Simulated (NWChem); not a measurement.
Molecule: C2H5ClO2Si; SMILES O=C[Si@@H](Cl)CO

```xyz
11

O      1.5953    -1.7069    -0.2902
C      1.5511    -0.5539     0.0812
Si    -0.1510     0.2775     0.4784
Cl    -0.0147     2.2396    -0.1866
C     -1.3954    -0.8081    -0.4305
O     -1.1853    -2.1033     0.0856
H      2.5037     0.0354     0.1632
H     -0.3652     0.2807     1.9514
H     -1.2691    -0.7434    -1.5293
H     -2.4339    -0.5094    -0.2163
H     -0.2840    -2.3683    -0.1622
```
Atoms are numbered in this order, from 1.

Results from NWChem. Medium grid unless said otherwise, to which SCAN and Minnesota functionals are sensitive. All runs use the structure optimised with PBE0/def2-SVP. Level r2SCAN/def2-SVP: single points from the atomic guess with DIIS by default; each run changes one setting, and all converged runs end within 0.3 mHa of each other. NWChem's automatic level shift, which a small gap switches on, acted in some of these runs.

Which setting needs the most SCF iterations, or fails (defaults; no DIIS, 40 % damping; core-Hamiltonian guess; DIIS on 3 Fock matrices; DIIS on 20 Fock matrices; no level shifting)?

no DIIS, 40 % damping, which doesn't converge.
| setting | SCF iterations |
|---|---|
| defaults | 10 |
| DIIS on 3 Fock matrices | 11 |
| no level shifting | 10 |
| DIIS on 20 Fock matrices | 8 |
| core-Hamiltonian guess | 23 |
| no DIIS, 40 % damping | not converged in 200 |
